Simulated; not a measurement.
A geometry optimisation was started from the structure below. [ZrCl2(CH3)]+, start shape: T-shaped, trans C/Cl.

```xyz
7

Zr    -0.4036     0.0000    -1.2151
C     -0.4036     0.0000     1.3447
H     -1.4311     0.0000     1.7086
H      0.1102    -0.8898     1.7086
H      0.1102     0.8898     1.7086
Cl    -0.4036     0.0000    -4.0401
Cl     2.4214     0.0000    -1.2151
```
Charge +1, spin multiplicity 1.

**Question.** What does the optimisation end at, by B3LYP (VWN5)-D3(BJ)/def2-TZVP with def2 ECPs, restricted?

**Answer.** After 14 energy evaluations the energy has fallen by 108.9 kcal/mol and the intended bonds are there, in a shape that is trigonal planar. The end point (Cs): saddle of order 2, 110i, 44i cm⁻¹. The lowest imaginary mode moves mainly H3, C2, H4, H5. The symmetry of the start probably held the run here.
Displaced along the imaginary mode, the structure relaxes by a further 7.01 kcal/mol and now the bonds are those of the previous point, in a shape that is pyramidal, angles summing to 315° (now against before: sorted bond angles differing by up to 19°; Cl–Zr–C–H torsions 57/64/177° against 0/58/122/180°). The end point (Cs): minimum.

Final geometry:
Bonds (Å): Zr1–C2 2.138, Zr1–Cl6 2.274, Zr1–Cl7 2.274, C2–H3 1.099, C2–H4 1.094, C2–H5 1.099; angles (°): C2–Zr1–Cl6 102.8, C2–Zr1–Cl7 102.8, Cl6–Zr1–Cl7 109.2, Zr1–C2–H3 108.1, Zr1–C2–H4 113.8, Zr1–C2–H5 108.1, H3–C2–H4 108.4, H3–C2–H5 110.0, H4–C2–H5 108.4.

Bonds are judged by distance (1.2 times the sum of covalent radii, 1.32 for bridging hydrogen, 1.5 where pieces are held stiffly; atoms across a flat four-ring of two O, N, S or halogen bridges, and doubly bridged s-block atoms, are not joined).
